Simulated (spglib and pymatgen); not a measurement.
Space group R-3m, hexagonal axes (No. 166); a = b = 4.0988 Å, c = 20.7781 Å, α = β = 90.00°, γ = 120.00°

| atom | site | symmetry | x | y | z |
|---|---|---|---|---|---|
| Na | 3b | -3m | 0.0000 | 0.0000 | 0.5000 |
| Ho | 3a | -3m | 0.0000 | 0.0000 | 0.0000 |
| Se | 6c | 3m | 0.0000 | 0.0000 | 0.2566 |

**Question.** Generate every atomic position in the conventional cell.

**Answer.** 12 atoms, in fractional coordinates:

```
atom       x       y       z
----  ------  ------  ------
Na    0.0000  0.0000  0.5000
Na    0.3333  0.6667  0.1667
Na    0.6667  0.3333  0.8333
Ho    0.0000  0.0000  0.0000
Ho    0.3333  0.6667  0.6667
Ho    0.6667  0.3333  0.3333
Se    0.0000  0.0000  0.2566
Se    0.0000  0.0000  0.7434
Se    0.3333  0.6667  0.4101
Se    0.3333  0.6667  0.9233
Se    0.6667  0.3333  0.0767
Se    0.6667  0.3333  0.5899
```

Coordinates from mp-999474 of the Materials Project (computed, not measured). (spglib and pymatgen; tolerance 0.01 Å.)
